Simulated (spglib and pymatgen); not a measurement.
# EuCuBi in P6₃/mmc

Space group P6₃/mmc (No. 194); a = b = 4.6681 Å, c = 8.5873 Å, α = β = 90.00°, γ = 120.00°

```json
[
 {"atom": "Eu", "site": "2a", "symmetry": "-3m.", "x": "0.0000", "y": "0.0000", "z": "0.0000"},
 {"atom": "Cu", "site": "2d", "symmetry": "-6m2", "x": "0.6667", "y": "0.3333", "z": "0.2500"},
 {"atom": "Bi", "site": "2c", "symmetry": "-6m2", "x": "0.3333", "y": "0.6667", "z": "0.2500"}
]
```

Problem. Do the factor-group analysis of the Γ-point phonons.

Solution. Point group 6/mmm, 6 atoms in the primitive cell, 18 modes. Γ = 2B1g + 2E2g + 3A2u + B2u + 3E1u + E2u. Acoustic: A2u + E1u. IR active: 2A2u + 2E1u. Raman active: 2E2g. Silent: 2B1g + B2u + E2u. (Labels as in phonopy's character tables, standard setting.)

Coordinates from mp-635456 of the Materials Project (computed, not measured). Analysis: spglib and pymatgen, 0.01 Å.
